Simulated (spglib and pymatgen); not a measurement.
Simulated powder pattern, Co Kα, λ = 1.79026 Å (kinematic, ideal powder, no thermal factors, no anomalous dispersion; the 14 strongest lines at most, above 1 %, up to 2θ = 90°):

```json
[
 {"2θ (°)": "16.39", "I/Imax (%)": "66"},
 {"2θ (°)": "31.68", "I/Imax (%)": "100"},
 {"2θ (°)": "33.12", "I/Imax (%)": "30"},
 {"2θ (°)": "38.43", "I/Imax (%)": "61"},
 {"2θ (°)": "42.04", "I/Imax (%)": "17"},
 {"2θ (°)": "50.63", "I/Imax (%)": "41"},
 {"2θ (°)": "55.48", "I/Imax (%)": "67"},
 {"2θ (°)": "58.26", "I/Imax (%)": "18"},
 {"2θ (°)": "65.31", "I/Imax (%)": "14"},
 {"2θ (°)": "66.16", "I/Imax (%)": "16"},
 {"2θ (°)": "69.52", "I/Imax (%)": "15"},
 {"2θ (°)": "71.98", "I/Imax (%)": "10.0"},
 {"2θ (°)": "78.41", "I/Imax (%)": "24"},
 {"2θ (°)": "82.34", "I/Imax (%)": "11"}
]
```

To which candidate does the pattern belong?
(A) KLuS2, R-3m, hexagonal axes (No. 166), a = b = 3.9433 Å, c = 21.8921 Å, α = β = 90.00°, γ = 120.00°
(B) LuCuS2, P3m1 (No. 156), a = b = 3.8300 Å, c = 6.0658 Å, α = β = 90.00°, γ = 120.00°
(C) Lu2MnS4, Fd-3m, origin choice 1 (No. 227), a = b = c = 10.8780 Å, α = β = γ = 90.00°
(D) Mn2Ga2S5, P-3m1 (No. 164), a = b = 3.7279 Å, c = 15.3335 Å, α = β = 90.00°, γ = 120.00°

C, Lu2MnS4, Fd-3m, origin choice 1 (No. 227), a = b = c = 10.8780 Å, α = β = γ = 90.00°

Other candidates: LuCuS2, DFT-relaxed, Materials Project mp-1001780; Mn2Ga2S5, DFT-relaxed, Materials Project mp-1078896; KLuS2, DFT-relaxed, Materials Project mp-1007636.

Structure: Materials Project mp-14305, relaxed with DFT. By spglib and pymatgen, symprec 0.01 Å.
